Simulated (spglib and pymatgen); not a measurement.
Simulated powder pattern, Co Kα, λ = 1.79026 Å (kinematic, ideal powder, no thermal factors, no anomalous dispersion; the 14 strongest lines at most, above 1 %, up to 2θ = 90°):

```json
[
 {"2θ (°)": "25.24", "I/Imax (%)": "46"},
 {"2θ (°)": "31.22", "I/Imax (%)": "100"},
 {"2θ (°)": "32.55", "I/Imax (%)": "56"},
 {"2θ (°)": "36.58", "I/Imax (%)": "89"},
 {"2θ (°)": "36.60", "I/Imax (%)": "43"},
 {"2θ (°)": "40.56", "I/Imax (%)": "38"},
 {"2θ (°)": "40.83", "I/Imax (%)": "28"},
 {"2θ (°)": "45.73", "I/Imax (%)": "57"},
 {"2θ (°)": "48.84", "I/Imax (%)": "100"},
 {"2θ (°)": "48.85", "I/Imax (%)": "48"},
 {"2θ (°)": "52.28", "I/Imax (%)": "36"},
 {"2θ (°)": "55.98", "I/Imax (%)": "28"},
 {"2θ (°)": "65.13", "I/Imax (%)": "23"},
 {"2θ (°)": "77.08", "I/Imax (%)": "23"}
]
```

Problem. Which structure gives this pattern?
A. Yb4(FeB2)3, R-3m, hexagonal axes (No. 166), a = b = 5.5319 Å, c = 22.0891 Å, α = β = 90.00°, γ = 120.00°
B. YbFeB4, Pbam (No. 55), a = 5.8912 Å, b = 11.4038 Å, c = 3.3260 Å, α = β = γ = 90.00°
C. Yb2(NiB2)3, Cmmm (No. 65), a = 7.6799 Å, b = 8.5747 Å, c = 3.4711 Å, α = β = γ = 90.00°
D. YbFeGe, C2/m (No. 12), a = 10.6774 Å, b = 3.9414 Å, c = 7.1449 Å, α = γ = 90.00°, β = 127.63°

Solution. B, YbFeB4, Pbam (No. 55), a = 5.8912 Å, b = 11.4038 Å, c = 3.3260 Å, α = β = γ = 90.00°

Other candidates: YbFeGe, DFT-relaxed, Materials Project mp-628705; Yb2(NiB2)3, DFT-relaxed, Materials Project mp-14344; Yb4(FeB2)3, DFT-relaxed, Materials Project mp-1104794.

Coordinates from mp-977395 of the Materials Project (computed, not measured). Worked out with spglib and pymatgen to 0.01 Å.
